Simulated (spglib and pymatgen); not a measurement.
Data:

```yaml
crystal:
  lattice:
    - [5.37139, 0.00000, 0.00000]
    - [-2.68569, 4.65176, 0.00000]
    - [0.00000, 0.00000, 14.80713]
  atoms:
    - { symbol: Mg, position: [0.00000, 0.66870, 0.72240] }
    - { symbol: Mg, position: [0.33130, 0.00000, 0.22240] }
    - { symbol: Mg, position: [0.33130, 0.33130, 0.72240] }
    - { symbol: Mg, position: [0.00000, 0.33130, 0.22240] }
    - { symbol: Mg, position: [0.66870, 0.00000, 0.72240] }
    - { symbol: Mg, position: [0.66870, 0.66870, 0.22240] }
    - { symbol: Si, position: [0.66667, 0.33333, 0.53220] }
    - { symbol: Si, position: [0.33333, 0.66667, 0.03220] }
    - { symbol: Si, position: [0.33333, 0.66667, 0.53220] }
    - { symbol: Si, position: [0.66667, 0.33333, 0.03220] }
    - { symbol: H, position: [0.00000, 0.00000, 0.08250] }
    - { symbol: H, position: [0.00000, 0.00000, 0.58250] }
    - { symbol: H, position: [0.00000, 0.64880, 0.35390] }
    - { symbol: H, position: [0.35120, 0.00000, 0.85390] }
    - { symbol: H, position: [0.35120, 0.35120, 0.35390] }
    - { symbol: H, position: [0.00000, 0.35120, 0.85390] }
    - { symbol: H, position: [0.64880, 0.00000, 0.35390] }
    - { symbol: H, position: [0.64880, 0.64880, 0.85390] }
    - { symbol: O, position: [0.00000, 0.00000, 0.14780] }
    - { symbol: O, position: [0.00000, 0.00000, 0.64780] }
    - { symbol: O, position: [0.66667, 0.33333, 0.64090] }
    - { symbol: O, position: [0.33333, 0.66667, 0.14090] }
    - { symbol: O, position: [0.33333, 0.66667, 0.64090] }
    - { symbol: O, position: [0.66667, 0.33333, 0.14090] }
    - { symbol: O, position: [0.00000, 0.51180, 0.49080] }
    - { symbol: O, position: [0.48820, 0.00000, 0.99080] }
    - { symbol: O, position: [0.48820, 0.48820, 0.49080] }
    - { symbol: O, position: [0.00000, 0.48820, 0.99080] }
    - { symbol: O, position: [0.51180, 0.00000, 0.49080] }
    - { symbol: O, position: [0.51180, 0.51180, 0.99080] }
    - { symbol: O, position: [0.00000, 0.33620, 0.78850] }
    - { symbol: O, position: [0.66380, 0.00000, 0.28850] }
    - { symbol: O, position: [0.66380, 0.66380, 0.78850] }
    - { symbol: O, position: [0.00000, 0.66380, 0.28850] }
    - { symbol: O, position: [0.33620, 0.00000, 0.78850] }
    - { symbol: O, position: [0.33620, 0.33620, 0.28850] }
```

### Question
Determine the space group and list the independent atoms.

### Answer
Hexagonal, point group 6mm, Pearson symbol hP36; the primitive cell holds 36 atoms. Sites, in one of the equivalent choices of origin:

Space group P6₃cm (No. 185); a = 5.371 Å, b = 5.371 Å, c = 14.807 Å, α = 90.00°, β = 90.00°, γ = 120.00°

```
atom  site  symmetry       x       y       z
----  ----  --------  ------  ------  ------
Mg      6c       ..m  0.3313  0.3313  0.7224
Si      4b       3..  0.3333  0.6667  0.0322
H       2a       3.m  0.0000  0.0000  0.0825
H       6c       ..m  0.3512  0.3512  0.3539
O       2a       3.m  0.0000  0.0000  0.1478
O       4b       3..  0.3333  0.6667  0.1409
O       6c       ..m  0.4882  0.4882  0.4908
O       6c       ..m  0.3362  0.3362  0.2885
```

Coordinates from mp-24097 of the Materials Project (computed, not measured). Analysis: spglib and pymatgen, 0.01 Å.
